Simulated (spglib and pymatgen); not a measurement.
Space group C2/m (No. 12); a = 10.247 Å, b = 3.780 Å, c = 7.334 Å, α = 90.00°, β = 132.91°, γ = 90.00°

```json
[
 {"atom": "Al", "site": "2a", "symmetry": "2/m", "x": "0.0000", "y": "0.0000", "z": "0.0000"},
 {"atom": "H", "site": "4i", "symmetry": "m", "x": "0.3229", "y": "0.0000", "z": "0.4448"},
 {"atom": "H", "site": "8j", "symmetry": "1", "x": "0.3241", "y": "0.2134", "z": "0.2511"},
 {"atom": "N", "site": "4i", "symmetry": "m", "x": "0.2696", "y": "0.0000", "z": "0.2659"},
 {"atom": "F", "site": "4i", "symmetry": "m", "x": "0.0113", "y": "0.0000", "z": "0.7661"},
 {"atom": "F", "site": "2b", "symmetry": "2/m", "x": "0.0000", "y": "0.5000", "z": "0.0000"}
]
```

**Question.** How many optical modes are there at Γ, of which symmetry, and which show in IR and Raman spectra?

**Answer.** Point group 2/m, 12 atoms in the primitive cell, 36 modes. Γ = 9Ag + 6Bg + 8Au + 13Bu. Acoustic: Au + 2Bu. IR active: 7Au + 11Bu. Raman active: 9Ag + 6Bg. Silent: none. (Labels as in phonopy's character tables, standard setting.)

The structure is the DFT-relaxed one (GGA, GGA+U or r2SCAN) of Materials Project entry mp-1228986. Worked out with spglib and pymatgen to 0.01 Å.
